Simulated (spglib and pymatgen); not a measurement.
Space group Cmcm (No. 63); a = 7.639 Å, b = 11.409 Å, c = 11.587 Å, α = β = γ = 90.00°

```
atom  site  symmetry       x       y       z
----  ----  --------  ------  ------  ------
Hf      4c       m2m  0.0000  0.0471  0.2500
Zn     16h         1  0.1690  0.1856  0.0681
Zn     16h         1  0.2001  0.4488  0.1339
Zn      8g       ..m  0.3366  0.1465  0.2500
Zn      8f       m..  0.0000  0.1765  0.6393
Zn      8f       m..  0.0000  0.6224  0.0306
Zn      4c       m2m  0.0000  0.2931  0.2500
Zn      4a     2/m..  0.0000  0.0000  0.0000
```

### Question
Decompose the zone-centre vibrations into irreducible representations and say which are IR or Raman active.

### Answer
Point group mmm, 34 atoms in the primitive cell, 102 modes. Γ = 14Ag + 12B1g + 9B2g + 13B3g + 10Au + 15B1u + 16B2u + 13B3u. Acoustic: B1u + B2u + B3u. IR active: 14B1u + 15B2u + 12B3u. Raman active: 14Ag + 12B1g + 9B2g + 13B3g. Silent: 10Au. (Labels as in phonopy's character tables, standard setting.)

Coordinates from mp-1016106 of the Materials Project (computed, not measured). By spglib and pymatgen, symprec 0.01 Å.
